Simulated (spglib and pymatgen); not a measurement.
Space group Imm2 (No. 44); a = 3.0962 Å, b = 9.9804 Å, c = 5.2686 Å, α = β = γ = 90.00°

```csv
atom,site,symmetry,x,y,z
Li,2b,mm2,0.5000,0.0000,0.1658
Li,4d,m..,0.0000,0.2503,0.0022
Mg,2a,mm2,0.0000,0.0000,0.6631
```

The cell is strained by +2 % along [111]; perpendicular directions and fractional coordinates are kept.

### Question
What space group results, and how do the sites split?

### Answer
Triclinic, point group 1 (order 1, from 4), Pearson symbol aP4. Geometry alone; nothing is said of energy. Sites in one of the equivalent settings:

Space group P1 (No. 1); a = 3.101 Å, b = 5.290 Å, c = 5.876 Å, α = 64.00°, β = 75.03°, γ = 89.73°

```
atom  site  symmetry       x       y       z
----  ----  --------  ------  ------  ------
Li      1a         1  0.5000  0.1658  0.0000
Li      1a         1  0.7497  0.7520  0.5005
Li      1a         1  0.2503  0.2525  0.4995
Mg      1a         1  0.0000  0.6631  0.0000
```

Coordinates from mp-1094591 of the Materials Project (computed, not measured). By spglib and pymatgen, symprec 0.01 Å.
